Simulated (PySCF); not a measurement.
Zn(Br)(GeH3) (BrGeH3Zn), SMILES [GeH3][Zn][Br].

Geometry: ωB97X-D3(BJ)/def2-SVP. The structure was generated by enumeration; whether it is a known compound was not checked.

Calculation: PySCF with ωB97X/def2-TZVPD.

Symmetry labels are those of the subgroup Cs that the program uses (full group C3v).

Computed valence orbital energies around the gap with their symmetry:
```json
[
 {"orbital": "HOMO−7", "symmetry": "A\"", "energy (eV)": "-17.89"},
 {"orbital": "HOMO−6", "symmetry": "A'", "energy (eV)": "-17.66"},
 {"orbital": "HOMO−5", "symmetry": "A'", "energy (eV)": "-12.66"},
 {"orbital": "HOMO−4", "symmetry": "A'", "energy (eV)": "-12.25"},
 {"orbital": "HOMO−3", "symmetry": "A\"", "energy (eV)": "-12.25"},
 {"orbital": "HOMO−2", "symmetry": "A'", "energy (eV)": "-10.66"},
 {"orbital": "HOMO−1", "symmetry": "A\"", "energy (eV)": "-10.66"},
 {"orbital": "HOMO", "symmetry": "A'", "energy (eV)": "-10.31"},
 {"orbital": "LUMO", "symmetry": "A'", "energy (eV)": "0.59"},
 {"orbital": "LUMO+1", "symmetry": "A\"", "energy (eV)": "0.59"},
 {"orbital": "LUMO+2", "symmetry": "A'", "energy (eV)": "0.78"},
 {"orbital": "LUMO+3", "symmetry": "A'", "energy (eV)": "1.70"}
]
```
